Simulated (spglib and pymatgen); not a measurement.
Space group R3m, hexagonal axes (No. 160); a = 4.647 Å, b = 4.647 Å, c = 22.750 Å, α = 90.00°, β = 90.00°, γ = 120.00°

| atom | site | symmetry | x | y | z |
|---|---|---|---|---|---|
| Cd | 3a | 3m | 0.0000 | 0.0000 | 0.0002 |
| Hg | 3a | 3m | 0.0000 | 0.0000 | 0.5000 |
| Te | 3a | 3m | 0.0000 | 0.0000 | 0.8752 |
| Te | 3a | 3m | 0.0000 | 0.0000 | 0.3747 |

Task: Generate every atomic position in the conventional cell.

Result: 12 atoms, in fractional coordinates:

```json
[
 {"atom": "Cd", "x": "0.0000", "y": "0.0000", "z": "0.0002"},
 {"atom": "Cd", "x": "0.3333", "y": "0.6667", "z": "0.6669"},
 {"atom": "Cd", "x": "0.6667", "y": "0.3333", "z": "0.3335"},
 {"atom": "Hg", "x": "0.0000", "y": "0.0000", "z": "0.5000"},
 {"atom": "Hg", "x": "0.3333", "y": "0.6667", "z": "0.1667"},
 {"atom": "Hg", "x": "0.6667", "y": "0.3333", "z": "0.8333"},
 {"atom": "Te", "x": "0.0000", "y": "0.0000", "z": "0.8752"},
 {"atom": "Te", "x": "0.3333", "y": "0.6667", "z": "0.5419"},
 {"atom": "Te", "x": "0.6667", "y": "0.3333", "z": "0.2085"},
 {"atom": "Te", "x": "0.0000", "y": "0.0000", "z": "0.3747"},
 {"atom": "Te", "x": "0.3333", "y": "0.6667", "z": "0.0414"},
 {"atom": "Te", "x": "0.6667", "y": "0.3333", "z": "0.7080"}
]
```

Coordinates from mp-1226741 of the Materials Project (computed, not measured). Worked out with spglib and pymatgen to 0.01 Å.
